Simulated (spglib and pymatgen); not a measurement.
# Tb$_{5}$Ge$_{3}$C in P6₃/mcm

Space group P6₃/mcm (No. 193); a = b = 8.5458 Å, c = 6.4965 Å, α = β = 90.00°, γ = 120.00°

```
atom  site  symmetry       x       y       z
----  ----  --------  ------  ------  ------
Tb      4d       3.2  0.3333  0.6667  0.0000
Tb      6g       m2m  0.2225  0.2225  0.2500
Ge      6g       m2m  0.5917  0.5917  0.2500
C       2b      -3.m  0.0000  0.0000  0.0000
```

Decompose the zone-centre vibrations into irreducible representations and say which are IR or Raman active.

Point group 6/mmm, 18 atoms in the primitive cell, 54 modes. Γ = 2A1g + 3A2g + B1g + 2B2g + 3E1g + 5E2g + 4A2u + 4B1u + 2B2u + 6E1u + 4E2u. Acoustic: A2u + E1u. IR active: 3A2u + 5E1u. Raman active: 2A1g + 3E1g + 5E2g. Silent: 3A2g + B1g + 2B2g + 4B1u + 2B2u + 4E2u. (Labels as in phonopy's character tables, standard setting.)

The structure is the DFT-relaxed one (GGA, GGA+U or r2SCAN) of Materials Project entry mp-1105792. Analysis: spglib and pymatgen, 0.01 Å.
